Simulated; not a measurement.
Consider the energy of the reaction as written. Reaction: 2 S (Fddd) + 2 Ti (hcp) + 1/2 N2 (gas) → cell A. Negative: the products are lower in energy.

Cell A: a slab of composition Ti2S2N, 5 atoms, hexagonal cell of 3.14 Å (8.5 Å²), symmetry P-3m1 within 0.02 Å, 5.4 Å thick under 16 Å of vacuum, in-plane vectors held at the given values, so it may be strained; planes from bottom to top: S | Ti | N | Ti | S; a model cell; partly filled levels (a metallic host or states in the gap) with PBE; spin state with PBE: no moments, k-point mesh 11×11×1.
```xyz
5
Lattice="3.1400 0.0000 0.0000 1.5700 2.7193 0.0000 0.0000 0.0000 21.2039" Properties=species:S:1:pos:R:3 pbc="T T T"
N      0.0000     0.0000    10.6020
Ti     1.5700     0.9064    11.7672
Ti     3.1400     1.8129     9.4368
S      3.1400     1.8129    13.3153
S      1.5700     0.9064     7.8887
```

Reference: S (Fddd), 32 atoms in the cell, k-point mesh 4×4×4 on the run's own vectors. Conventional cell: a = 10.321 Å, b = 12.692 Å, c = 24.375 Å, α = β = γ = 90.00°.

Reference: Ti (hcp, P6₃/mmc), 2 atoms in the cell; spin state with PBE: run without spin, k-point mesh 24×24×14 on the run's own vectors. Conventional cell: a = 2.8870 Å, b = 2.8870 Å, c = 4.5768 Å, α = 90.00°, β = 90.00°, γ = 120.00°.

Reference: an isolated N2 molecule (singlet) in a box of 11 × 11 × 13 Å.

Computed with an electronic-structure code (plane waves, PAW), the program's default PAW set, cutoff 420 eV, 500 eV for r2SCAN. The structures are at rest with PBE+D3(BJ), within the held lattices; other levels are single points on them. Neutral cells; Fermi-Dirac smearing of at most 0.10 eV in the solids, energies taken to zero width. The lattices are those relaxed with PBE+D3(BJ) or held as stated, so at other levels the solids can be strained, which adds to the spread. Larger cells are relaxed from a start prepared with the learned potential CHGNet, on a coarser mesh till forces fall under 0.03 eV/Å, which some starts already meet. A dispersion term (D3(BJ), or D4 for r2SCAN) was computed beside these levels and is taken off wherever the name lacks it. The PAW files were made for PBE and serve at the other functionals too. Space groups of crystals are read within 0.01 Å. No zero-point or thermal terms. The structures are the rest points that the relaxations reached, not proven lowest. No correction for cell size. Cell A has symmetry P-3m1 within 0.02 Å and got no random move, so less symmetric positions, which may lie lower, weren't tried.

**Question.** Give the value at the level r2SCAN+D4.

**Answer.** -8.09 eV, for 2 S (Fddd) + 2 Ti (hcp) + 1/2 N2 (gas) → cell A.

**Question.** What do the other levels give, and how wide is the spread?

**Answer.** 
| Method | value (eV) | less r2SCAN+D4 |
|---|---|---|
| PBE | -7.15 | 0.94 |
| PBE+D3(BJ) | -7.20 | 0.89 |
| r2SCAN | -7.98 | 0.11 |

The levels shown span 0.94 eV, from r2SCAN+D4 (-8.09) to PBE (-7.15).

The program is a quantum-chemistry and plane-wave code.
